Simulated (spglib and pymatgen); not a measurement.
```
CELL_PARAMETERS angstrom
      0.00000     3.48061     3.48061
      3.48061     0.00000     3.48061
      3.48061     3.48061     0.00000
ATOMIC_POSITIONS crystal
  Lu 0.25000 0.25000 0.25000
  Cd 0.00000 0.00000 0.00000
  Ni 0.62566 0.12302 0.62566
  Ni 0.62566 0.62566 0.12302
  Ni 0.62566 0.62566 0.62566
  Ni 0.12302 0.62566 0.62566
```

**Question.** Give the reciprocal lattice vectors (with 2π) and the volume of the Brillouin zone.

**Answer.** rows in 1/Å:
```
-0.9026   0.9026   0.9026
 0.9026  -0.9026   0.9026
 0.9026   0.9026  -0.9026
```

Zone volume 2.941 Å⁻³.

**Question.** How many irreducible k-points remain of a Γ-centred 6×6×6 mesh, with time reversal?

**Answer.** 16 of 216.

The structure is the DFT-relaxed one (GGA, GGA+U or r2SCAN) of Materials Project entry mp-1077095. By spglib and pymatgen, symprec 0.01 Å.
